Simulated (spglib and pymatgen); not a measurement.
This cell was written in a non-standard basis with a shifted origin.

```
CELL_PARAMETERS angstrom
      0.00000    11.25779     0.00000
     16.88668    -5.62890    -5.62890
      5.62890     5.62890    -5.62890
ATOMIC_POSITIONS crystal
  Na 0.04756 0.61002 0.53413
  Na 0.68536 0.49782 0.25853
  Na 0.43536 0.74782 0.50853
  Na 0.18536 0.49782 0.25853
  Na 0.21096 0.38562 0.98293
  Na 0.43536 0.99782 0.37073
  Na 0.18536 0.24782 0.50853
  Na 0.68536 0.74782 0.00853
  Na 0.43536 0.24782 0.00853
  Na 0.04756 0.99782 0.14633
  Sn 0.62356 0.99782 0.94183
  Sn 0.05896 0.80962 0.50643
  Sn 0.69236 0.62632 0.68973
  Sn 0.99506 0.36932 0.82733
  Sn 0.88056 0.81452 0.12513
  Sn 0.99506 0.18602 0.01063
  Sn 0.62356 0.18602 0.75363
  Sn 0.88056 0.62632 0.31333
  Sn 0.43046 0.80962 0.76343
  Sn 0.43046 0.18112 0.39193
  Sn 0.80686 0.36932 0.20373
  Sn 0.80686 0.99782 0.57523
  Sr 0.43536 0.99782 0.75853
```

Q: Reduce this cell to its standard setting and name the space group.

A: Cubic, point group -43m, Pearson symbol cI46; the primitive cell holds 23 atoms. Sites, in one of the equivalent choices of origin:

Space group I-43m (No. 217); a = b = c = 11.2578 Å, α = β = γ = 90.00°

| atom | site | symmetry | x | y | z |
|---|---|---|---|---|---|
| Na | 12d | -4.. | 0.0000 | 0.2500 | 0.5000 |
| Na | 8c | .3m | 0.1939 | 0.1939 | 0.1939 |
| Sr | 2a | -43m | 0.0000 | 0.0000 | 0.0000 |
| Sn | 24g | ..m | 0.0917 | 0.0917 | 0.7201 |

The structure is the DFT-relaxed one (GGA, GGA+U or r2SCAN) of Materials Project entry mp-30253. By spglib and pymatgen, symprec 0.01 Å.
